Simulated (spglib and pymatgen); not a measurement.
A powder of Ho$_{2}$MgGe$_{2}$ is tetragonal.

Simulated powder pattern, Co Kα, λ = 1.79026 Å (kinematic, ideal powder, no thermal factors, no anomalous dispersion; the 18 strongest lines at most, above 1 %, up to 2θ = 90°):

| 2θ (°) | I/Imax (%) |
|---|---|
| 20.21 | 16 |
| 24.63 | 8.5 |
| 28.73 | 16 |
| 32.21 | 13 |
| 38.20 | 28 |
| 40.96 | 100 |
| 46.20 | 18 |
| 50.49 | 16 |
| 53.14 | 5.6 |
| 61.53 | 12 |
| 63.52 | 8.1 |
| 67.31 | 17 |
| 69.21 | 7.3 |
| 70.83 | 11 |
| 83.52 | 10 |
| 85.29 | 7.6 |
| 88.42 | 12 |
| 89.07 | 7.7 |

**Question.** Index the lines and give the lattice centring and cell parameters.

**Answer.** Centring P, a = b = 7.2149 Å, c = 4.1975 Å, α = β = γ = 90.00°. Lines: 20.21° (110), 24.63° (001), 28.73° (200), 32.21° (210), 38.20° (201), 40.96° (211), 46.20° (310), 50.49° (002), 53.14° (320), 61.53° (410), 63.52° (330), 67.31° (411), 69.21° (331), 70.83° (312), 83.52° (412), 85.29° (332), 88.42° (213), 89.07° (521). The structure behind the pattern has space group P4/mbm (No. 127); the lines alone need not fix it.

Coordinates from mp-863723 of the Materials Project (computed, not measured). Analysis: spglib and pymatgen, 0.01 Å.
